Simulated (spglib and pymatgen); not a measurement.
NaSrHfNbO₆ structure problem

A powder of NaSrHfNbO6 is cubic.

Simulated powder pattern, Cu Kα, λ = 1.54184 Å (kinematic, ideal powder, no thermal factors, no anomalous dispersion; the 18 strongest lines at most, above 1 %, up to 2θ = 90°):

| 2θ (°) | I/Imax (%) |
|---|---|
| 18.83 | 18 |
| 21.78 | 37 |
| 30.99 | 100 |
| 36.51 | 12 |
| 44.40 | 34 |
| 48.63 | 5.7 |
| 49.97 | 16 |
| 55.13 | 41 |
| 58.79 | 4.1 |
| 64.60 | 21 |
| 67.95 | 4.1 |
| 69.05 | 7.4 |
| 73.37 | 18 |
| 76.54 | 1.5 |
| 81.75 | 7.0 |
| 84.84 | 2.4 |
| 85.86 | 3.4 |
| 89.96 | 22 |

Question: Assign Miller indices and find the cell.

Answer: With 1/d² = (h² + k² + l²)/a², the values of sin²θ stand in the ratios 3 : 4 : 8 : 11 : 16 : 19 : 20 : 24 : 27 : 32 : 35 : 36 : 40 : 43 : 48 : 51 : 52 : 56. Centring F, a = 8.1618 Å, b = 8.1618 Å, c = 8.1618 Å, α = 90.00°, β = 90.00°, γ = 90.00°. Lines: 18.83° (111), 21.78° (200), 30.99° (220), 36.51° (311), 44.40° (400), 48.63° (331), 49.97° (420), 55.13° (422), 58.79° (511)+(333), 64.60° (440), 67.95° (531), 69.05° (442)+(600), 73.37° (620), 76.54° (533), 81.75° (444), 84.84° (711)+(551), 85.86° (640), 89.96° (642). The structure behind the pattern has space group F-43m (No. 216); the lines alone need not fix it.

Structure: Materials Project mp-1521941, relaxed with DFT. By spglib and pymatgen, symprec 0.01 Å.
